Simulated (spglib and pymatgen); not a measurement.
```cif
data_C12B4Lu12
_chemical_formula_sum 'Lu12 B4 C12'
_space_group_name_H-M_alt 'Cmcm'
_space_group_IT_number 63
_space_group_name_Hall '-C 2c 2'
_cell_length_a 4.95932
_cell_length_b 4.98953
_cell_length_c 15.65074
_cell_angle_alpha 90.000
_cell_angle_beta 90.000
_cell_angle_gamma 90.000
loop_
_atom_site_label
_atom_site_type_symbol
_atom_site_symmetry_multiplicity
_atom_site_Wyckoff_symbol
_atom_site_fract_x
_atom_site_fract_y
_atom_site_fract_z
_atom_site_occupancy
Lu1 Lu 8 f 0.00000 0.41677 0.10461 1
Lu2 Lu 4 c 0.00000 0.08954 0.75000 1
B1 B 4 a 0.00000 0.00000 0.00000 1
C1 C 8 f 0.00000 0.09530 0.58752 1
C2 C 4 c 0.00000 0.40245 0.25000 1
```

**Question.** What layers does a cut along (100) meet, and what is the surface unit cell?

**Answer.** Surface mesh 4.990 Å × 15.651 Å, angle 90.0°, area 78.09 Å². The stacking repeats (up to a lateral shift) every 2.480 Å. Layers (atoms within 0.1 Å grouped), per mesh:

```
layer  height (Å)      atoms  gap to next (Å)
-----  ----------  ---------  ---------------
1            0.00  B2 C6 Lu6             2.48
```

The structure is the DFT-relaxed one (GGA, GGA+U or r2SCAN) of Materials Project entry mp-10566. Worked out with spglib and pymatgen to 0.01 Å.
